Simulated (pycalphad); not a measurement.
# Effect of Cu content in Ni-Cu

All values are pycalphad results on the COST 507 light-alloy database (1999) (1 atm), not direct measurements. The database dates from 1999; later assessments differ in places, in temperatures and in the compounds included. Amounts are mole fractions of atoms. Kinetics are ignored, which matters at the lower temperatures.

One of these alloys has its liquidus at 1674 K, its solidus at 1656 K, and holds fcc 1.00 at 825 K. Which?
A. Ni-4.67Cu (at.%)
B. Ni-74.8Cu (at.%)
C. Ni-28.05Cu (at.%)
D. Ni-18.7Cu (at.%)
E. Ni-56.1Cu (at.%)
F. Ni-37.4Cu (at.%)

D, Ni-18.7Cu (at.%). The others: Ni-4.67Cu (at.%), liquidus 1714, solidus 1710; Ni-28.05Cu (at.%), liquidus 1648, solidus 1619; Ni-37.4Cu (at.%), liquidus 1622, solidus 1582; Ni-56.1Cu (at.%), liquidus 1565, solidus 1514; Ni-74.8Cu (at.%), liquidus 1492, solidus 1451
